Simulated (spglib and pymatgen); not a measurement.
```cif
data_Cs4F24Mn4Rb4
_chemical_formula_sum 'Cs4 Rb4 Mn4 F24'
_space_group_name_H-M_alt 'F-43m'
_space_group_IT_number 216
_space_group_name_Hall 'F -4 2 3'
_cell_length_a 8.92667
_cell_length_b 8.92667
_cell_length_c 8.92667
_cell_angle_alpha 90.000
_cell_angle_beta 90.000
_cell_angle_gamma 90.000
loop_
_atom_site_label
_atom_site_type_symbol
_atom_site_symmetry_multiplicity
_atom_site_Wyckoff_symbol
_atom_site_fract_x
_atom_site_fract_y
_atom_site_fract_z
_atom_site_occupancy
Cs1 Cs 4 c 0.25000 0.25000 0.25000 1
Rb1 Rb 4 d 0.75000 0.75000 0.75000 1
Mn1 Mn 4 a 0.00000 0.00000 0.00000 1
F1 F 24 f 0.00000 0.00000 0.20722 1
```

Question: Treat the ions as point charges Cs +1, Rb +1, Mn +4, F -1: what are the Madelung potentials and the lattice sum per formula unit?

Answer: Ewald energy -124.79 eV per CsRbMnF6 (-12040 kJ/mol). Potentials: Cs (4c) -8.54 V, Rb (4d) -8.54 V, Mn (4a) -37.83 V, F (24f) 13.53 V (zero of potential: the cell average). This is the point-charge term alone, without repulsion, polarisation or covalency.

The structure is the DFT-relaxed one (GGA, GGA+U or r2SCAN) of Materials Project entry mp-1228944. By spglib and pymatgen, symprec 0.01 Å.
